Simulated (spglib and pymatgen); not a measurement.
```cif
data_Cl24K4W4
_chemical_formula_sum 'K4 W4 Cl24'
_space_group_name_H-M_alt 'C2/c'
_space_group_IT_number 15
_space_group_name_Hall '-C 2yc'
_cell_length_a 11.65801
_cell_length_b 6.32125
_cell_length_c 11.88295
_cell_angle_alpha 90.000
_cell_angle_beta 101.342
_cell_angle_gamma 90.000
loop_
_atom_site_label
_atom_site_type_symbol
_atom_site_symmetry_multiplicity
_atom_site_Wyckoff_symbol
_atom_site_fract_x
_atom_site_fract_y
_atom_site_fract_z
_atom_site_occupancy
K1 K 4 e 0.00000 0.08339 0.75000 1
W1 W 4 d 0.25000 0.25000 0.50000 1
Cl1 Cl 8 f 0.07969 0.39858 0.39694 1
Cl2 Cl 8 f 0.29008 0.10446 0.33013 1
Cl3 Cl 8 f 0.14674 0.05676 0.02911 1
```

What layers does a cut along (100) meet, and what is the surface unit cell?

Surface mesh 6.321 Å × 11.883 Å, angle 90.0°, area 75.12 Å². The stacking repeats (up to a lateral shift) every 5.715 Å. Layers (atoms within 0.1 Å grouped), per mesh:

| layer | height (Å) | atoms | gap to next (Å) |
|---|---|---|---|
| 1 | 0.00 | K2 | 0.91 |
| 2 | 0.91 | Cl2 | 0.77 |
| 3 | 1.68 | Cl2 | 0.72 |
| 4 | 2.40 | Cl2 | 0.46 |
| 5 | 2.86 | W2 | 0.46 |
| 6 | 3.32 | Cl2 | 0.72 |
| 7 | 4.04 | Cl2 | 0.77 |
| 8 | 4.80 | Cl2 | 0.91 |

The structure is the DFT-relaxed one (GGA, GGA+U or r2SCAN) of Materials Project entry mp-1211264. Worked out with spglib and pymatgen to 0.01 Å.
